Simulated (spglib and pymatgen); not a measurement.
A powder of Ti₅CoSn₃ is hexagonal.

Simulated powder pattern, Co Kα, λ = 1.79026 Å (kinematic, ideal powder, no thermal factors, no anomalous dispersion; the 18 strongest lines at most, above 1 %, up to 2θ = 90°):

```csv
2θ (°),I/Imax (%)
29.17,26
31.72,52
38.45,22
43.63,100
44.39,62
46.53,85
48.98,8.3
55.58,13
57.75,40
65.35,7.2
66.26,13
68.23,6.9
73.13,21
78.04,14
82.38,8.7
83.27,7.6
84.27,14
86.68,14
```

Problem. Assign Miller indices and find the cell.

Solution. Centring P, a = 8.208 Å, b = 8.208 Å, c = 5.437 Å, α = 90.00°, β = 90.00°, γ = 120.00°. Lines: 29.17° (2 0 -2 0), 31.72° (1 1 -2 1), 38.45° (0002), 43.63° (2 1 -3 1), 44.39° (3 0 -3 0), 46.53° (1 1 -2 2), 48.98° (2 0 -2 2), 55.58° (2 2 -4 1), 57.75° (3 1 -4 1), 65.35° (1 1 -2 3), 66.26° (2 2 -4 2), 68.23° (3 1 -4 2), 73.13° (2 1 -3 3), 78.04° (5 0 -5 0), 82.38° (0004), 83.27° (4 1 -5 2), 84.27° (3 1 -4 3), 86.68° (4 2 -6 1). The structure behind the pattern has space group P6₃/mcm (No. 193); the lines alone need not fix it.

The structure is the DFT-relaxed one (GGA, GGA+U or r2SCAN) of Materials Project entry mp-1208283. Analysis: spglib and pymatgen, 0.01 Å.
